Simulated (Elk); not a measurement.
Elk 10.2.4, DFT, PBE, all-electron FP-LAPW, Elk's shipped species files: diamond-structure Si, atoms displaced (Si8), 8 atoms. Basis and mesh were picked for this test and aren't claimed converged.

```json
{
 "cell": "5.43, 5.43, 5.43 Å; 90, 90, 90°",
 "distance_to_the_nearest_atom": "2.29 to 2.35 Å",
 "task": "ground state",
 "xctype": "20",
 "swidth": "0.001 Hartree",
 "k mesh (ngridk)": "2×2×2",
 "maxscl": "100",
 "mixtype": "3 (default)",
 "mixsdb": "5 (default)",
 "broydpm": "[0.4, 0.15] (default)",
 "rgkmax": "7 (default)",
 "empty states an atom (nempty)": "4 (default)",
 "epspot (Hartree)": "1e-06 (default)",
 "epsengy (Hartree)": "0.0001 (default)",
 "k-points after symmetry": "8",
 "largest_matrix_size": "688",
 "valence_states": "48"
}
```

It runs on a single node (AMD EPYC (Zen 5), 96 cores on 1 socket, no SMT, 12 L3 cache groups).

Times are wall-clock medians of two to five repeats, from the common launch until the last copy ends, with nothing else on the machine. Unless noted, each process is bound to its own block of adjacent cores. Build: conda-forge: no MPI, OpenMP (GNU), OpenBLAS with its own threads, FFTW. Other compilers and libraries give other times. Scratch files lie in a memory file system.

Ways to fill 96 cores (the node offers 329 GiB):
- 48 copies of 2 threads, 1 BLAS thread
- 3 copies of 32 threads, 1 BLAS thread
- 12 copies of 8 threads, 1 BLAS thread

Many such jobs are to be run on this machine. Which way of sharing its cores gives the most finished jobs an hour?

48 copies of 2 threads, 1 BLAS thread: 7700 jobs an hour. At the low end 3 copies of 32 threads, 1 BLAS thread gives 2900. The best is the narrowest job tried, and narrower ones have no timing here. One job is done soonest with 3 copies of 32 threads, 1 BLAS thread (3.8 s against 22 s). Alone on the node, 32 threads, 1 BLAS thread takes 3.4 s; beside 2 other copies 3.8 s.

```json
[
 {"way": "48 copies of 2 threads, 1 BLAS thread", "time till all copies end": "22 s", "jobs an hour": "7700", "memory in all, scratch files included": "5.9 GiB"},
 {"way": "12 copies of 8 threads, 1 BLAS thread", "time till all copies end": "6.4 s", "jobs an hour": "6800", "memory in all, scratch files included": "3.1 GiB"},
 {"way": "3 copies of 32 threads, 1 BLAS thread", "time till all copies end": "3.8 s", "jobs an hour": "2900", "memory in all, scratch files included": "1.0 GiB"}
]
```
